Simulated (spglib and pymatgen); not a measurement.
```
Ce5Sb3
1.0
    9.28882     0.00000     0.00000
   -4.64441     8.04435     0.00000
    0.00000     0.00000     6.34792
Ce Sb
10 6
Direct
  0.66667   0.33333   0.00000
  0.33333   0.66667   0.00000
  0.33333   0.66667   0.50000
  0.66667   0.33333   0.50000
  0.74496   0.74496   0.75000
  0.25504   0.25504   0.25000
  0.00000   0.74496   0.25000
  0.00000   0.25504   0.75000
  0.25504   0.00000   0.75000
  0.74496   0.00000   0.25000
  0.38505   0.38505   0.75000
  0.61495   0.61495   0.25000
  0.00000   0.38505   0.25000
  0.00000   0.61495   0.75000
  0.61495   0.00000   0.75000
  0.38505   0.00000   0.25000
```

Task: Compute the reciprocal basis b1, b2, b3 (a_i·b_j = 2π δ_ij).

Result: rows in 1/Å:
```
0.6764  0.3905  0.0000
0.0000  0.7811  0.0000
0.0000  0.0000  0.9898
```

Zone volume 0.5229 Å⁻³.

Task: How many irreducible k-points remain of a Γ-centred 6×6×7 mesh, with time reversal?

Result: 28 of 252.

Structure: Materials Project mp-1188999, relaxed with DFT. (spglib and pymatgen; tolerance 0.01 Å.)
